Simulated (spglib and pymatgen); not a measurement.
Space group P-62m (No. 189); a = b = 5.953 Å, c = 3.505 Å, α = β = 90.00°, γ = 120.00°

| atom | site | symmetry | x | y | z |
|---|---|---|---|---|---|
| Cr | 3g | m2m | 0.5968 | 0.5968 | 0.5000 |
| Ni | 3f | m2m | 0.2555 | 0.2555 | 0.0000 |
| P | 2c | -6.. | 0.3333 | 0.6667 | 0.0000 |
| P | 1b | -62m | 0.0000 | 0.0000 | 0.5000 |

### Question
Which reflections appear in the electron diffraction pattern down [211]?

### Answer
one of each Friedel pair, out to 0.92 1/Å (kinematic intensities, thin crystal, no double diffraction; above 0.5 % of the strongest):

```
hkl      g (1/Å)  d (Å)  I (%)
-------  -------  -----  -----
1 -2 0     0.336  2.977    0.6
2 -3 -1    0.587  1.703     62
1 -3 1     0.587  1.703     62
1 0 -2     0.603  1.659    1.2
2 -4 0     0.672  1.488     16
2 -2 -2    0.690  1.449    3.8
0 2 -2     0.690  1.449    3.8
3 -5 -1    0.892  1.121    100
2 -5 1     0.892  1.121    100
3 -4 -2    0.903  1.108     26
1 -4 2     0.903  1.108     26
2 -1 -3    0.919  1.088     85
1 1 -3     0.919  1.088     85
```

Structure: Materials Project mp-1079966, relaxed with DFT. (spglib and pymatgen; tolerance 0.01 Å.)
